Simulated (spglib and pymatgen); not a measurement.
Simulated powder pattern, Cu Kα, λ = 1.54184 Å (kinematic, ideal powder, no thermal factors, no anomalous dispersion; the 14 strongest lines at most, above 1 %, up to 2θ = 90°):

| 2θ (°) | I/Imax (%) |
|---|---|
| 21.57 | 34 |
| 21.60 | 26 |
| 21.95 | 100 |
| 41.85 | 88 |
| 42.01 | 29 |
| 42.07 | 45 |
| 42.19 | 44 |
| 42.42 | 28 |
| 42.43 | 28 |
| 43.95 | 44 |
| 44.02 | 91 |
| 44.76 | 42 |
| 51.27 | 33 |
| 75.38 | 24 |

Question: Which structure gives this pattern?
A) Mg4CuNi, P6₂22 (No. 180), a = b = 5.1654 Å, c = 13.3589 Å, α = β = 90.00°, γ = 120.00°
B) Mg3(AlCu2)2, C2/m (No. 12), a = 8.7233 Å, b = 5.0675 Å, c = 12.1485 Å, α = γ = 90.00°, β = 90.69°
C) YbAlCu, P-62m (No. 189), a = b = 7.0909 Å, c = 3.9820 Å, α = β = 90.00°, γ = 120.00°
D) NdAl2Cu9, I4₁/amd, origin choice 1 (No. 141), a = b = 10.0634 Å, c = 6.5734 Å, α = β = γ = 90.00°

Answer: B, Mg3(AlCu2)2, C2/m (No. 12), a = 8.7233 Å, b = 5.0675 Å, c = 12.1485 Å, α = γ = 90.00°, β = 90.69°

Other candidates: Mg4CuNi, DFT-relaxed, Materials Project mp-1222193; NdAl2Cu9, DFT-relaxed, Materials Project mp-973410; YbAlCu, DFT-relaxed, Materials Project mp-1078543.

Structure: Materials Project mp-1222208, relaxed with DFT. Worked out with spglib and pymatgen to 0.01 Å.
